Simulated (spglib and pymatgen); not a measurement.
## KH₃O₂: one structure

```cif
data_H12K4O8
_chemical_formula_sum 'K4 H12 O8'
_space_group_name_H-M_alt 'P21/c'
_space_group_IT_number 14
_space_group_name_Hall '-P 2ybc'
_cell_length_a 5.78099
_cell_length_b 5.69184
_cell_length_c 7.87531
_cell_angle_alpha 90.000
_cell_angle_beta 109.786
_cell_angle_gamma 90.000
loop_
_space_group_symop_operation_xyz
  'x, y, z'
  '-x, -y, -z'
  '-x, y+1/2, -z+1/2'
  'x, -y+1/2, z+1/2'
loop_
_atom_site_label
_atom_site_type_symbol
_atom_site_symmetry_multiplicity
_atom_site_Wyckoff_symbol
_atom_site_fract_x
_atom_site_fract_y
_atom_site_fract_z
_atom_site_occupancy
K1 K 4 e 0.30040 0.25509 0.07661 1
H1 H 4 e 0.01345 0.47546 0.25323 1
H2 H 4 e 0.22925 0.71063 0.15392 1
H3 H 4 e 0.77096 0.20309 0.04147 1
O1 O 4 e 0.34312 0.75614 0.08517 1
O2 O 4 e 0.05550 0.64157 0.26260 1
```

Problem. List the strongest reflections for Cu Kα radiation (λ = 1.54184 Å).

Solution. Simulated powder pattern, Cu Kα, λ = 1.54184 Å (kinematic, ideal powder, no thermal factors, no anomalous dispersion; the 30 strongest lines at most, above 1 %, up to 2θ = 90°):

```tsv
2θ (°)	I/Imax (%)	hkl
22.61	27	(110)
24.02	8.6	(002)
24.05	10	(-1 0 2)
28.75	23	(012)
28.78	21	(-1 1 2)
31.43	89	(020)
32.93	16	(200)
33.56	100	(102)
33.63	97	(-2 0 2)
33.74	8.3	(021)
35.60	12	(120)
35.77	12	(-1 2 1)
36.62	9.2	(210)
37.19	9.4	(112)
37.26	12	(-2 1 2)
39.95	20	(022)
39.97	21	(-1 2 2)
46.10	35	(-1 0 4)
46.17	22	(220)
46.64	43	(122)
46.70	42	(-2 2 2)
50.32	16	(300)
50.98	6.8	(130)
53.00	10	(310)
56.87	21	(-1 2 4)
60.55	12	(320)
70.95	5.5	(042)
70.97	5.8	(-1 4 2)
75.39	6.0	(240)
85.76	5.4	(026)
```

Structure: Materials Project mp-28263, relaxed with DFT. By spglib and pymatgen, symprec 0.01 Å.
